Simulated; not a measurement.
Effort and miss along a sweep of kpoints.mp_grid.grid: BaYAgSe3 (P1, 12 atoms in the cell)

Cell: a = 7.3282 Å, b = 7.3282 Å, c = 10.6360 Å, α = 90.00°, β = 90.00°, γ = 146.38°.

Method of the run: PBEsol, default PAW files made with PBE (plane waves).

Base settings: kpoints.mp_grid.grid = 3 3 2; hamiltonian.xc = pbesol; hamiltonian.pseudopotentials = {kind: paw} (the program's default PAW files); scf.occupations.method = methfessel_paxton; scf.occupations.width = 0.2 eV.

Misses are taken against the tightest run, 9 9 4, which need not be fully converged itself. The energy is the free energy per atom.

The count of work is k-points × plane waves × bands × iterations; it is no time, and leaves out set-up, grids and terms that scale otherwise. Core times come from one kind of shared machine and are given to one figure; runs under 30 s give none.

The starting cell comes from a database of published, mostly measured structures (it also holds non-ambient and calculated ones), without a prior relaxation at this level. Its atoms were displaced at random from the sites of space group no. 63. In the base run, forces exceed 1 eV/Å. The program's pressure includes its estimate of the finite-basis (Pulay) stress.

| kpoints.mp_grid.grid | energy less reference (meV/atom) | pressure less reference (GPa) | largest difference in the force on any atom (eV/Å) | count of work / reference | core time / reference (rough) |
|---|---|---|---|---|---|
| 1 1 1 | 666.84 | 5.15 | 2.156 | 0.0077 | – |
| 2 2 1 | 64.61 | 0.49 | 0.286 | 0.025 | – |
| 3 3 1 | 17.84 | 0.19 | 0.116 | 0.031 | – |
| 3 3 2 | 7.37 | 0.05 | 0.048 | 0.061 | – |
| 4 4 2 | 2.19 | 0.02 | 0.020 | 0.12 | 0.06 |
| 5 5 2 | 0.91 | 0.01 | 0.010 | 0.16 | 0.09 |
| 6 6 2 | 0.58 | 0.01 | 0.006 | 0.25 | 0.1 |
| 7 7 3 | 0.06 | 0.00 | 0.001 | 0.45 | 0.3 |
| 8 8 3 | 0.03 | 0.00 | 0.000 | 0.60 | 0.4 |
| 9 9 4 | 0.00 | 0.00 | 0.000 | 1.0 | 1 |

Coarsest setting among those run that, with all tighter ones, holds the energy within 20 meV/atom of the reference: 3 3 1, off by 18 meV/atom; it needs 0.031 of the reference's count of work.

Coarsest setting among those run that, with all tighter ones, holds the energy within 2 meV/atom of the reference: 5 5 2, off by 0.91 meV/atom; it needs 0.16 of the reference's count of work and about 0.09 of the reference's time.

Smallest miss in the energy for at most 0.1 times the reference's count of work: 3 3 2, with a miss of 7.4 meV/atom at a count of 0.061.

The step from 4 4 2 to 7 7 3: it takes the miss in the energy from 2.2 to 0.06 meV/atom, for 3.7 times the count of work and roughly 5 times the time.

Keys are those of the program.
